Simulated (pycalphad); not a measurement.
# Effect of Cu content in Zn-Cu

All values are pycalphad results on the COST 507 light-alloy database (1999) (1 atm), not direct measurements. The data set is of 1999 and partly superseded. Amounts are mole fractions of atoms.

```tsv
alloy	liquidus (K)	first solid	solidus (K)	phases at 490 K
Zn-1.07Cu (at.%)	694	hcp (Zn)	694	hcp (Zn) 0.97, hcp 0.03
Zn-3.2Cu (at.%)	742	hcp	694	hcp (Zn) 0.81, hcp 0.19
Zn-4.27Cu (at.%)	?	hcp	694	?
Zn-8.54Cu (at.%)	836	hcp	694	hcp 0.59, hcp (Zn) 0.41
```

Question: Some entries are withheld; supply them.

Answer: 
- Zn-4.27Cu (at.%), liquidus (K): 767
- Zn-4.27Cu (at.%), phases at 490 K: hcp (Zn) 0.73, hcp 0.27

In Cu-Zn the hcp model also describes the ε phase near CuZn₄.
